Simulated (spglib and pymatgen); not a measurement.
# BeH4NF3 in P2₁2₁2₁

Space group P2₁2₁2₁ (No. 19); a = 4.3714 Å, b = 6.0178 Å, c = 13.9582 Å, α = β = γ = 90.00°

| atom | site | symmetry | x | y | z |
|---|---|---|---|---|---|
| Be | 4a | 1 | 0.4084 | 0.0286 | 0.8816 |
| H | 4a | 1 | 0.0051 | 0.0566 | 0.7164 |
| H | 4a | 1 | 0.2895 | 0.0484 | 0.1246 |
| H | 4a | 1 | 0.6797 | 0.0522 | 0.1230 |
| H | 4a | 1 | 0.0075 | 0.1974 | 0.6121 |
| N | 4a | 1 | 0.0125 | 0.0378 | 0.6433 |
| F | 4a | 1 | 0.3673 | 0.0514 | 0.4331 |
| F | 4a | 1 | 0.0677 | 0.6197 | 0.1853 |
| F | 4a | 1 | 0.0133 | 0.7312 | 0.3917 |

Q: Expand the sites to the full conventional cell.

A: 36 atoms, in fractional coordinates:

```tsv
atom	x	y	z
Be	0.0916	0.9714	0.3816
Be	0.4084	0.0286	0.8816
Be	0.5916	0.5286	0.6184
Be	0.9084	0.4714	0.1184
H	0.0051	0.0566	0.7164
H	0.4949	0.9434	0.2164
H	0.5051	0.4434	0.2836
H	0.9949	0.5566	0.7836
H	0.2105	0.9516	0.6246
H	0.2895	0.0484	0.1246
H	0.7105	0.5484	0.3754
H	0.7895	0.4516	0.8754
H	0.1797	0.4478	0.8770
H	0.3203	0.5522	0.3770
H	0.6797	0.0522	0.1230
H	0.8203	0.9478	0.6230
H	0.0075	0.1974	0.6121
H	0.4925	0.8026	0.1121
H	0.5075	0.3026	0.3879
H	0.9925	0.6974	0.8879
N	0.0125	0.0378	0.6433
N	0.4875	0.9622	0.1433
N	0.5125	0.4622	0.3567
N	0.9875	0.5378	0.8567
F	0.1327	0.9486	0.9331
F	0.3673	0.0514	0.4331
F	0.6327	0.5514	0.0669
F	0.8673	0.4486	0.5669
F	0.0677	0.6197	0.1853
F	0.4323	0.3803	0.6853
F	0.5677	0.8803	0.8147
F	0.9323	0.1197	0.3147
F	0.0133	0.7312	0.3917
F	0.4867	0.2688	0.8917
F	0.5133	0.7688	0.6083
F	0.9867	0.2312	0.1083
```

Structure: Materials Project mp-723049, relaxed with DFT. (spglib and pymatgen; tolerance 0.01 Å.)
